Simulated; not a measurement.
Related cells compared by their volume per atom.

Cell A: Ag (I4₁/amd), 2 atoms in the cell; this is a structure built by hand that this text hasn't matched to a measured one, k-point mesh 24×24×24 on the run's own vectors.
```
Ag
1.0
    0.00000     0.00000     2.78510
   -2.66398     2.66398     1.39255
   -2.66398    -2.66398     1.39255
Ag
2
Direct
  0.00000   0.00000   0.00000
  0.25000   0.50000   0.50000
```

Cell B: Ag (P6/mmm), 1 atom in the cell; this is a structure built by hand that this text hasn't matched to a measured one, k-point mesh 24×24×24 on the run's own vectors.
```yaml
crystal:
  lattice:
    - [0.00000, 0.00000, 2.77335]
    - [2.84395, 0.00000, 0.00000]
    - [-1.42198, 2.46294, 0.00000]
  atoms:
    - { symbol: Ag, position: [0.00000, 0.00000, 0.00000] }
```

Cell C: Ag (bcc, Im-3m), 1 atom in the cell; this is a cell whose start was taken from, or built on, an entry of a structure database, and that this text hasn't matched to a measured one, k-point mesh 26×26×26 on the run's own vectors.
```
CELL_PARAMETERS angstrom
     -1.65064     1.65064     1.65064
      1.65064    -1.65064     1.65064
      1.65064     1.65064    -1.65064
ATOMIC_POSITIONS crystal
  Ag 0.00000 0.00000 0.00000
```

Cell D: Ag (fcc, Fm-3m), 1 atom in the cell, k-point mesh 26×26×26 on the run's own vectors.
```yaml
crystal:
  lattice:
    - [0.00000, 2.07394, 2.07394]
    - [2.07394, 0.00000, 2.07394]
    - [2.07394, 2.07394, 0.00000]
  atoms:
    - { symbol: Ag, position: [0.00000, 0.00000, 0.00000] }
```

Plane-wave PAW calculations with the program, its default PAW set. Each column's cells are at rest at that level. No structure search was made; lower ones may exist. The meshes named are those of the closing points.

Values (Å³):

```csv
cell,PBE,r2SCAN (own geometry)
A,19.77,19.07
B,19.43,18.77
C,17.99,17.43
D,17.84,17.29
```

With PBE the value is lowest for D and highest for A. With r2SCAN (own geometry) the value is lowest for D and highest for A.
